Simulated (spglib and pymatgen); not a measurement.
Space group P4/mmm (No. 123); a = b = 3.8511 Å, c = 12.1112 Å, α = β = γ = 90.00°

```csv
atom,site,symmetry,x,y,z
Ba,2h,4mm,0.5000,0.5000,0.1963
Lu,1d,4/mmm,0.5000,0.5000,0.5000
Cu,1a,4/mmm,0.0000,0.0000,0.0000
Cu,2g,4mm,0.0000,0.0000,0.3694
O,4i,2mm.,0.0000,0.5000,0.3849
O,2g,4mm,0.0000,0.0000,0.1499
```

In the conventional cell, repeated periodically, the Ba atom at (0.5000, 0.5000, 0.1963) of the first cell is replaced by Sc; no atom relaxes.

**Question.** What space group results, and how do the sites split?

**Answer.** Tetragonal, point group 4mm (order 8, from 16), Pearson symbol tP12. Geometry alone; nothing is said of energy. Sites in one of the equivalent settings:

Space group P4mm (No. 99); a = 3.8511 Å, b = 3.8511 Å, c = 12.1112 Å, α = 90.00°, β = 90.00°, γ = 90.00°

| atom | site | symmetry | x | y | z |
|---|---|---|---|---|---|
| Sc | 1b | 4mm | 0.5000 | 0.5000 | 0.1963 |
| Ba | 1b | 4mm | 0.5000 | 0.5000 | 0.8037 |
| Lu | 1b | 4mm | 0.5000 | 0.5000 | 0.5000 |
| Cu | 1a | 4mm | 0.0000 | 0.0000 | 0.0000 |
| Cu | 1a | 4mm | 0.0000 | 0.0000 | 0.3694 |
| Cu | 1a | 4mm | 0.0000 | 0.0000 | 0.6306 |
| O | 2c | 2mm. | 0.0000 | 0.5000 | 0.6151 |
| O | 2c | 2mm. | 0.0000 | 0.5000 | 0.3849 |
| O | 1a | 4mm | 0.0000 | 0.0000 | 0.1499 |
| O | 1a | 4mm | 0.0000 | 0.0000 | 0.8501 |

Coordinates from mp-21868 of the Materials Project (computed, not measured). Analysis: spglib and pymatgen, 0.01 Å.
